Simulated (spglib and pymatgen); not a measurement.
Simulated powder pattern, Cu Kα1, λ = 1.54056 Å (kinematic, ideal powder, no thermal factors, no anomalous dispersion; the 14 strongest lines at most, above 1 %, up to 2θ = 90°):

| 2θ (°) | I/Imax (%) |
|---|---|
| 12.49 | 32 |
| 22.38 | 26 |
| 23.31 | 41 |
| 24.59 | 40 |
| 24.74 | 53 |
| 25.13 | 77 |
| 26.21 | 38 |
| 26.65 | 75 |
| 27.39 | 100 |
| 27.92 | 33 |
| 29.10 | 56 |
| 30.99 | 24 |
| 31.35 | 26 |
| 36.83 | 24 |

Pick the candidate that matches the pattern.
A. CsK3, Fm-3m (No. 225), a = b = c = 11.0937 Å, α = β = γ = 90.00°
B. CsK3, Pm-3m (No. 221), a = b = c = 7.0343 Å, α = β = γ = 90.00°
C. CsHg3, P6₃/mmc (No. 194), a = b = 7.8842 Å, c = 5.5283 Å, α = β = 90.00°, γ = 120.00°
D. CsSb, P2₁/c (No. 14), a = 15.4287 Å, b = 7.4346 Å, c = 14.5176 Å, α = γ = 90.00°, β = 113.36°

D, CsSb, P2₁/c (No. 14), a = 15.4287 Å, b = 7.4346 Å, c = 14.5176 Å, α = γ = 90.00°, β = 113.36°

Other candidates: CsK3, DFT-relaxed, Materials Project mp-1185543; CsK3, DFT-relaxed, Materials Project mp-1185554; CsHg3, DFT-relaxed, Materials Project mp-1185577.

Coordinates from mp-1204039 of the Materials Project (computed, not measured). (spglib and pymatgen; tolerance 0.01 Å.)
